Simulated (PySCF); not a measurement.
Gas-phase reaction: 2 (CH3)2Si = 2 CH3SiH2 + C2H2 (acetylene)

Energies from PySCF (xtb for GFN2), thermal terms from the rigid-rotor harmonic-oscillator model, ideal gas at 1 bar. † marks an energy on the PBE0/def2-TZVP geometry and frequencies; other levels use their own. MP2 and CCSD(T) freeze the core. 6-31G* has spherical d functions here. Open shells (unrestricted): CH3SiH2 (multiplicity 2); the rest are closed-shell singlets. GFN2 has no spin-polarisation term. B3LYP is the form with VWN-RPA correlation. No R ln 2 is added for the mirror-image form of (CH3)2Si. (CH3)2Si, CH3SiH2: computed as isolated molecules; such fragments, hydroxides, amides, oligomers or adducts are transient or little studied in the gas. MP2 isn't extrapolated to the basis-set limit; its ΔH°(298 K) is 185.3 kJ in def2-SVP and 202.5 kJ in def2-TZVPP. CCSD(T) isn't extrapolated to the basis-set limit; its ΔH°(298 K) is 204.0 kJ in def2-SVP and 218.0 kJ in def2-TZVPP. The harmonic model lacks anharmonicity and excited electronic states, which grow with temperature; levels with a mode under 35 cm⁻¹ are left out. Internal rotation in (CH3)2Si, CH3SiH2 is treated as a harmonic vibration of one conformer, which makes the entropy rough.

| level | ΔE electronic, kJ | ΔH°(298 K), kJ | ΔS°(298 K), J/K | ΔG°(800 K), kJ |
|---|---|---|---|---|
| B3LYP/6-31G* | 256 | 224 | 139 | 112 |
| B3LYP/def2-TZVP† | 230 | 200 | 142 | 86 |
| CCSD(T)/def2-SVP† | 234 | 204 | 142 | 90 |
| CCSD(T)/def2-TZVPP† | 248 | 218 | 142 | 104 |
| GFN2-xTB | 243 | 206 | 132 | 97 |
| MP2/def2-TZVPP† | 233 | 202 | 142 | 88 |
| PBE/def2-SVP | 254 | 225 | 142 | 112 |
| PBE/def2-TZVP† | 248 | 218 | 142 | 104 |
| PBE0/def2-SVP† | 258 | 228 | 142 | 114 |
| r2SCAN/def2-TZVP† | 220 | 190 | 142 | 76 |
ΔH° is lowest at r2SCAN/def2-TZVP† and highest at PBE0/def2-SVP†. No reference value is set beside these.
